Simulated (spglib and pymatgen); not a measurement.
# Dy₄Mg₃Co₂ in P2/m

Space group P2/m (No. 10); a = 7.5635 Å, b = 3.5942 Å, c = 8.3411 Å, α = γ = 90.00°, β = 109.33°

| atom | site | symmetry | x | y | z |
|---|---|---|---|---|---|
| Dy | 2n | m | 0.0954 | 0.5000 | 0.2234 |
| Dy | 2n | m | 0.6054 | 0.5000 | 0.3221 |
| Mg | 2m | m | 0.7065 | 0.0000 | 0.0006 |
| Mg | 1c | 2/m | 0.0000 | 0.0000 | 0.5000 |
| Co | 2m | m | 0.3525 | 0.0000 | 0.3974 |

Question: Expand the sites to the full conventional cell.

Answer: 9 atoms, in fractional coordinates:

```json
[
 {"atom": "Dy", "x": "0.0954", "y": "0.5000", "z": "0.2234"},
 {"atom": "Dy", "x": "0.9046", "y": "0.5000", "z": "0.7766"},
 {"atom": "Dy", "x": "0.3946", "y": "0.5000", "z": "0.6779"},
 {"atom": "Dy", "x": "0.6054", "y": "0.5000", "z": "0.3221"},
 {"atom": "Mg", "x": "0.2935", "y": "0.0000", "z": "0.9994"},
 {"atom": "Mg", "x": "0.7065", "y": "0.0000", "z": "0.0006"},
 {"atom": "Mg", "x": "0.0000", "y": "0.0000", "z": "0.5000"},
 {"atom": "Co", "x": "0.3525", "y": "0.0000", "z": "0.3974"},
 {"atom": "Co", "x": "0.6475", "y": "0.0000", "z": "0.6026"}
]
```

The structure is the DFT-relaxed one (GGA, GGA+U or r2SCAN) of Materials Project entry mp-1205839. Analysis: spglib and pymatgen, 0.01 Å.
